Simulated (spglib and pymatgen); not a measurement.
```
CELL_PARAMETERS angstrom
     -3.17855     3.17855     6.23095
      3.17855    -3.17855     6.23095
      3.17855     3.17855    -6.23095
ATOMIC_POSITIONS crystal
  In 0.50000 0.50000 0.00000
  Ga 0.75000 0.25000 0.50000
  Cu 0.00000 0.00000 0.00000
  Ag 0.25000 0.75000 0.50000
  Te 0.09943 0.11649 0.46552
  Te 0.88351 0.34903 0.98294
  Te 0.65097 0.63391 0.53448
  Te 0.36609 0.90057 0.01706
```

Q: Give the reciprocal lattice vectors (with 2π) and the volume of the Brillouin zone.

A: rows in 1/Å:
```
0.0000  0.9884  0.5042
0.9884  0.0000  0.5042
0.9884  0.9884  0.0000
```

Zone volume 0.9851 Å⁻³.

Q: Reduce the Γ-centred 7×7×7 Monkhorst–Pack mesh by symmetry and time reversal: how many points are left?

A: 52 of 343.

Q: Which high-symmetry points and path would a band plot use?

A: One answer among several that fit: the path of Hinuma et al. (seekpath, lattice type tI2): Γ–X, X–P, P–N, N–Γ, Γ–M, M–S, S_0–Γ, X–R, G–M.

| point | k1 | k2 | k3 |
|---|---|---|---|
| Γ | 0.0000 | 0.0000 | 0.0000 |
| X | 0.0000 | 0.0000 | 0.5000 |
| P | 0.2500 | 0.2500 | 0.2500 |
| N | 0.0000 | 0.5000 | 0.0000 |
| M | 0.5000 | 0.5000 | -0.5000 |
| S | 0.3151 | 0.6849 | -0.3151 |
| S_0 | -0.3151 | 0.3151 | 0.3151 |
| R | -0.1301 | 0.1301 | 0.5000 |
| G | 0.5000 | 0.5000 | -0.1301 |

The structure is the DFT-relaxed one (GGA, GGA+U or r2SCAN) of Materials Project entry mp-1224000. By spglib and pymatgen, symprec 0.01 Å.
